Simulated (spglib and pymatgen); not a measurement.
A powder of NdInAu is hexagonal.

Simulated powder pattern, Cu Kα, λ = 1.54184 Å (kinematic, ideal powder, no thermal factors, no anomalous dispersion; the 18 strongest lines at most, above 1 %, up to 2θ = 90°):

```json
[
 {"2θ (°)": "22.77", "I/Imax (%)": "19"},
 {"2θ (°)": "25.17", "I/Imax (%)": "11"},
 {"2θ (°)": "31.45", "I/Imax (%)": "68"},
 {"2θ (°)": "34.19", "I/Imax (%)": "100"},
 {"2θ (°)": "35.10", "I/Imax (%)": "32"},
 {"2θ (°)": "39.98", "I/Imax (%)": "43"},
 {"2θ (°)": "41.48", "I/Imax (%)": "42"},
 {"2θ (°)": "43.60", "I/Imax (%)": "26"},
 {"2θ (°)": "46.50", "I/Imax (%)": "9.9"},
 {"2θ (°)": "53.60", "I/Imax (%)": "10"},
 {"2θ (°)": "57.16", "I/Imax (%)": "15"},
 {"2θ (°)": "60.63", "I/Imax (%)": "25"},
 {"2θ (°)": "62.96", "I/Imax (%)": "11"},
 {"2θ (°)": "64.05", "I/Imax (%)": "32"},
 {"2θ (°)": "65.64", "I/Imax (%)": "7.3"},
 {"2θ (°)": "73.64", "I/Imax (%)": "9.0"},
 {"2θ (°)": "74.01", "I/Imax (%)": "11"},
 {"2θ (°)": "79.71", "I/Imax (%)": "12"}
]
```

Task: Assign Miller indices and find the cell.

Result: Centring P, a = b = 7.811 Å, c = 4.152 Å, α = β = 90.00°, γ = 120.00°. Lines: 22.77° (1 1 -2 0), 25.17° (1 0 -1 1), 31.45° (1 1 -2 1), 34.19° (2 0 -2 1), 35.10° (2 1 -3 0), 39.98° (3 0 -3 0), 41.48° (2 1 -3 1), 43.60° (0002), 46.50° (2 2 -4 0), 53.60° (3 1 -4 1), 57.16° (2 1 -3 2), 60.63° (3 0 -3 2), 62.96° (4 1 -5 0), 64.05° (3 2 -5 1), 65.64° (2 2 -4 2), 73.64° (5 0 -5 1), 74.01° (2 0 -2 3), 79.71° (4 1 -5 2). The structure behind the pattern has space group P-62m (No. 189); the lines alone need not fix it.

The structure is the DFT-relaxed one (GGA, GGA+U or r2SCAN) of Materials Project entry mp-621362. Analysis: spglib and pymatgen, 0.01 Å.
